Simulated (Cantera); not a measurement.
A Cantera script and what it prints.

```python
import numpy as np
import cantera as ct

gas_names = """
    O2 F2
""".split()
cond_names = """
    Li(L) LiF(L) Li2O(s)
""".split()


def load(file, names, dense=False):
    # The tables refer to 1 bar. Condensed volumes are neglected.
    table = {s.name: s for s in ct.Species.list_from_file(file)}
    out = []
    for n in names:
        d = dict(table[n].input_data)
        d["thermo"] = dict(d["thermo"], **{"reference-pressure": 1e5})
        if dense:
            d["equation-of-state"] = {"model": "constant-volume", "density": "1e6 g/cm^3"}
        out.append(ct.Species.from_dict(d))
    return out


species = {s.name: s for s in load("nasa_gas.yaml", gas_names) + load("nasa_condensed.yaml", cond_names)}
T = 1225
g = {n: (s.thermo.h(T) - T * s.thermo.s(T)) / (ct.gas_constant * T * np.log(10)) for n, s in species.items()}
valid = cond_names  # the entries whose range holds T


def stable(la, lb):
    # potentials (over RT ln 10) of the two non-metals from log10 p(O2) and log10 p(F2) in bar
    mu = {}
    mu["O"] = (g["O2"] + la) / 2
    mu["F"] = (g["F2"] + lb) / 2
    cost = {}
    for n in valid:
        c = species[n].composition
        cost[n] = (g[n] - sum(c.get(e, 0) * m for e, m in mu.items())) / c["Li"]
    return min(cost, key=cost.get)


results = []
for lb in [1, -1, -3, -5, -7, -9, -11, -13, -15, -17, -19, -21, -23, -25]:
    row = [stable(la, lb) for la in [-11, -10.3, -9.6, -8.9, -8.2, -7.5, -6.8, -6.1, -5.4, -4.6, -3.9, -3.2, -2.5, -1.8, -1.1, -0.4, 0.3, 1]]
    results.append(row)
    print(f"{lb:6.1f}  " + " ".join(f"{valid.index(n):x}" for n in row))
print("key: " + ", ".join(f"{i:x} {n}" for i, n in enumerate(valid)))
```

Result:

```
   1.0  1 1 1 1 1 1 1 1 1 1 1 1 1 1 1 1 1 1
  -1.0  1 1 1 1 1 1 1 1 1 1 1 1 1 1 1 1 1 1
  -3.0  1 1 1 1 1 1 1 1 1 1 1 1 1 1 1 1 1 1
  -5.0  1 1 1 1 1 1 1 1 1 1 1 1 1 1 1 1 1 1
  -7.0  1 1 1 1 1 1 1 1 1 1 1 1 1 1 1 1 1 1
  -9.0  1 1 1 1 1 1 1 1 1 1 1 1 1 1 1 1 1 1
 -11.0  1 1 1 1 1 1 1 1 1 1 1 1 1 1 1 1 1 1
 -13.0  1 1 1 1 1 1 1 1 1 1 1 1 1 1 1 1 1 1
 -15.0  1 1 1 1 1 1 1 1 1 1 1 1 1 1 1 1 1 1
 -17.0  1 1 1 1 1 1 1 1 1 1 1 1 1 1 1 1 1 1
 -19.0  1 1 1 1 1 1 1 1 1 1 1 1 1 1 1 1 1 1
 -21.0  1 1 1 1 1 1 1 1 1 1 1 1 1 1 1 1 1 1
 -23.0  1 1 1 1 1 1 1 1 1 1 1 1 1 1 1 1 1 1
 -25.0  1 1 1 1 1 1 1 1 1 1 1 1 1 1 2 2 2 2
key: 0 Li(L), 1 LiF(L), 2 Li2O(s)
```

Standard-state values (1 bar) from the NASA 1993 polynomials, evaluated with Cantera. Not in the tables: the peroxide.
